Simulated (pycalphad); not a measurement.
**Effect of Mn content in Cr-Mn**

Computed with pycalphad from the COST 507 light-alloy database (1999), at 1 atm. The data set is of 1999 and partly superseded. Phase fractions are per mole of atoms. Diffusion is slow at the low end, where real alloys seldom reach equilibrium.

```json
[
 {"alloy": "Cr-23.87Mn (at.%)", "liquidus (°C)": "1753", "first solid": "BCC_A2", "solidus (°C)": "1638", "phases at 607 °C": "BCC_A2 1.00"},
 {"alloy": "Cr-47.75Mn (at.%)", "liquidus (°C)": "___", "first solid": "BCC_A2", "solidus (°C)": "___", "phases at 607 °C": "___"},
 {"alloy": "Cr-71.62Mn (at.%)", "liquidus (°C)": "1408", "first solid": "BCC_A2", "solidus (°C)": "1326", "phases at 607 °C": "SIGMA 1.00"},
 {"alloy": "Cr-95.5Mn (at.%)", "liquidus (°C)": "1253", "first solid": "BCC_A2", "solidus (°C)": "1252", "phases at 607 °C": "CBCC_A12 1.00"}
]
```

### Question
Fill in the missing entries.

### Answer

- Cr-47.75Mn (at.%), liquidus (°C): 1603
- Cr-47.75Mn (at.%), solidus (°C): 1449
- Cr-47.75Mn (at.%), phases at 607 °C: CR3MN5 0.53, BCC_A2 0.47

Database names, with the compositions (at.%) that they take in these runs: CR3MN5: Mn 62 Cr 38; SIGMA: Mn 72-74 Cr 26-28. BCC_A2 is bcc; CBCC_A12 is α-Mn.
